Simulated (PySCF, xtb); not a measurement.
Sn(H)3(NMe2) (C2H9NSn), SMILES C[N](C)[SnH3].

GFN2-xTB (xtb) at its own geometry gives an orbital gap of 4.62 eV and a dipole moment of 1.08 D.

Geometry: B3LYP-D3(BJ)/def2-SVP. The structure was generated by enumeration; whether it is a known compound was not checked. The def2 effective core potentials stand for the cores of Sn; spin–orbit coupling is left out.

### Question
What does CAM-B3LYP/def2-TZVP (PySCF) give? (The exact figures need the calculation; the answer reports its results.)

### Answer
gap 8.11 eV (levels -7.34 and 0.77 eV), dipole 0.39 D.
